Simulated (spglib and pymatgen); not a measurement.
Nd₄Cu₃Ni: a form to analyse

Data:

```
Nd4Cu3Ni
1.0
    5.55506     0.00000     0.00000
    0.00000     4.47502     0.00000
   -0.00748     0.00000     7.36848
Nd Cu Ni
4 3 1
Direct
  0.62102   0.00000   0.32298
  0.88217   0.00000   0.81302
  0.37058   0.50000   0.67637
  0.12555   0.50000   0.18952
  0.39088   0.00000   0.96428
  0.87975   0.50000   0.53428
  0.61791   0.50000   0.03373
  0.11214   0.00000   0.46581
```

Question: Reduce this cell to its standard setting and name the space group.

Answer: Monoclinic, point group m, Pearson symbol mP8; the primitive cell holds 8 atoms. Sites, in one of the equivalent choices of origin:

Space group Pm (No. 6); a = 5.5551 Å, b = 4.4750 Å, c = 7.3685 Å, α = 90.00°, β = 90.06°, γ = 90.00°

```tsv
atom	site	symmetry	x	y	z
Nd	1a	m	0.6210	0.0000	0.3230
Nd	1a	m	0.8822	0.0000	0.8130
Nd	1b	m	0.3706	0.5000	0.6764
Nd	1b	m	0.1256	0.5000	0.1895
Cu	1a	m	0.3909	0.0000	0.9643
Cu	1b	m	0.8798	0.5000	0.5343
Cu	1b	m	0.6179	0.5000	0.0337
Ni	1a	m	0.1121	0.0000	0.4658
```

Structure: Materials Project mp-1220196, relaxed with DFT. (spglib and pymatgen; tolerance 0.01 Å.)
